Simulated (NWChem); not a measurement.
```csv
,SMILES,formula,geometry optimised at
A,C=CC(F)(F)F,C3H3F3,B3LYP/6-31G* (spherical d)
B,C/C(F)=C\Cl,C3H4ClF,B3LYP/6-31G* (spherical d)
C,C/C=C(\F)Cl,C3H4ClF,B3LYP/6-31G* (spherical d)
D,Cl/C(=C/F)C,C3H4ClF,B3LYP/6-31G* (spherical d)
```

Problem. Rank by dipole moment, lowest first, as NWChem gives it at B3LYP/def2-SVP. Flexible species stand in one conformer each, which need not be the lowest.

Solution. D (0.45 D), B (0.89 D), C (1.61 D), A (2.30 D)
